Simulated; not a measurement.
DFT, PBE, plane waves, the program's default PAW files, spin-polarised: TiO, long cell, atoms displaced (from the phase in space group 225, mp-2664) (O10Ti10), 20 atoms, spin-polarised from a ferromagnetic start (1 μB on Ti), ending non-magnetic. Basis and mesh were picked for this test and aren't claimed converged.

```
Property                                                            Value
---------------------------------------  --------------------------------
cell                                     3.03, 3.03, 30.33 Å; 60, 60, 60°
distance to the nearest atom                               2.08 to 2.12 Å
task                                                         single point
k mesh                                                              6×6×1
hamiltonian.xc                                                        pbe
kind of files                                                         paw
scf.occupations.method                                           gaussian
scf.occupations.width                                             0.05 eV
output.forces                                                        true
magnetization.spin_polarized                                         true
binding of workers (--pin)                                            off
k-point pools (--kpoint-pools)                                          1
memory maximum (--max-ram)                                           8GiB
accuracy                                                 medium (default)
basis.precision                                            auto (default)
basis.xc_grid                                                 2 (default)
scf.eigensolver.kind                                       auto (default)
scf.convergence.dr2_threshold                             1e-07 (default)
scf.lower_state_search                                    light (default)
k-points after symmetry (for each spin)                                20
bands at the start                                                    115
electrons                                                             180
plane waves at Γ                                                     3821
cutoff (eV)                                                           420
FFT grid                                                        24×24×216
symmetry operations                                                     1
```

One run each.

All on 4 threads. The settings tried:
- scf.mixing.algorithm = auto (default), scf.mixing.preconditioner = ldos
- scf.mixing.algorithm = broyden, scf.mixing.preconditioner = auto (default)
- scf.mixing.algorithm = msr1, scf.mixing.preconditioner = auto (default)
- scf.mixing.algorithm = auto (default), scf.mixing.preconditioner = kerker
- scf.mixing.algorithm = auto (default), scf.mixing.preconditioner = kerker_dos
- scf.mixing.algorithm = auto (default), scf.mixing.preconditioner = none
- scf.mixing.algorithm = auto (default), scf.mixing.preconditioner = auto (default)
- scf.mixing.algorithm = anderson, scf.mixing.preconditioner = auto (default)
- scf.mixing.algorithm = auto (default), scf.mixing.preconditioner = resta
- scf.mixing.algorithm = broyden, scf.mixing.preconditioner = kerker
- scf.mixing.algorithm = broyden, scf.mixing.preconditioner = none
- scf.mixing.algorithm = auto (default), scf.mixing.preconditioner = local_kerker

Question: Predict which of these converge in the fewest SCF iterations (all cycles of the run, searches included).

Answer: Fewest SCF iterations (all cycles of the run, searches included), with those close behind: scf.mixing.algorithm = auto (default), scf.mixing.preconditioner = ldos (15); scf.mixing.algorithm = auto (default), scf.mixing.preconditioner = auto (default) (18); scf.mixing.algorithm = msr1, scf.mixing.preconditioner = auto (default) (18); scf.mixing.algorithm = auto (default), scf.mixing.preconditioner = kerker (18); scf.mixing.algorithm = auto (default), scf.mixing.preconditioner = kerker_dos (18). Most among those that reach the base run's result: scf.mixing.algorithm = broyden, scf.mixing.preconditioner = none (61); scf.mixing.algorithm = auto (default), scf.mixing.preconditioner = resta (54); scf.mixing.algorithm = auto (default), scf.mixing.preconditioner = none (54). All converged.

```
setting                                                                            SCF iterations (all cycles of the run, searches included)  applications of H to a band        end
---------------------------------------------------------------------------------  ---------------------------------------------------------  ---------------------------  ---------
scf.mixing.algorithm = auto (default), scf.mixing.preconditioner = ldos                                                                   15                       137717  converged
scf.mixing.algorithm = auto (default), scf.mixing.preconditioner = auto (default)                                                         18                       140024  converged
scf.mixing.algorithm = msr1, scf.mixing.preconditioner = auto (default)                                                                   18                       144743  converged
scf.mixing.algorithm = auto (default), scf.mixing.preconditioner = kerker                                                                 18                       140024  converged
scf.mixing.algorithm = auto (default), scf.mixing.preconditioner = kerker_dos                                                             18                       123457  converged
scf.mixing.algorithm = auto (default), scf.mixing.preconditioner = local_kerker                                                           25                       166719  converged
scf.mixing.algorithm = anderson, scf.mixing.preconditioner = auto (default)                                                               27                       236944  converged
scf.mixing.algorithm = broyden, scf.mixing.preconditioner = auto (default)                                                                53                      1151053  converged
scf.mixing.algorithm = broyden, scf.mixing.preconditioner = kerker                                                                        53                      1151053  converged
scf.mixing.algorithm = auto (default), scf.mixing.preconditioner = none                                                                   54                       329941  converged
scf.mixing.algorithm = auto (default), scf.mixing.preconditioner = resta                                                                  54                       329941  converged
scf.mixing.algorithm = broyden, scf.mixing.preconditioner = none                                                                          61                      1161940  converged
```

14 planned settings were not run, for want of time.

Keys are those of the program.
